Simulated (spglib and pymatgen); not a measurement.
**Eu5Ge3 structure problem**

A powder of Eu5Ge3 is tetragonal.

Simulated powder pattern, Cu Kα, λ = 1.54184 Å (kinematic, ideal powder, no thermal factors, no anomalous dispersion; the 18 strongest lines at most, above 1 %, up to 2θ = 90°):

```csv
2θ (°),I/Imax (%)
25.48,12
25.89,17
28.68,15
30.99,100
32.02,18
32.94,53
35.93,42
35.95,15
47.83,14
49.79,12
51.02,20
51.73,10
55.04,19
61.89,9.8
65.12,12
65.33,14
69.31,6.7
81.11,6.7
```

Task: Index the lines and give the lattice centring and cell parameters.

Result: Centring I, a = b = 7.9049 Å, c = 14.9883 Å, α = β = γ = 90.00°. Lines: 25.48° (202), 25.89° (211), 28.68° (114), 30.99° (213), 32.02° (220), 32.94° (204), 35.93° (310), 35.95° (006), 47.83° (411), 49.79° (217), 51.02° (413), 51.73° (316), 55.04° (334), 61.89° (318), 65.12° (514), 65.33° (417), 69.31° (530), 81.11° (624). The structure behind the pattern has space group I4/mcm (No. 140); the lines alone need not fix it.

Structure: Materials Project mp-1188934, relaxed with DFT. Analysis: spglib and pymatgen, 0.01 Å.
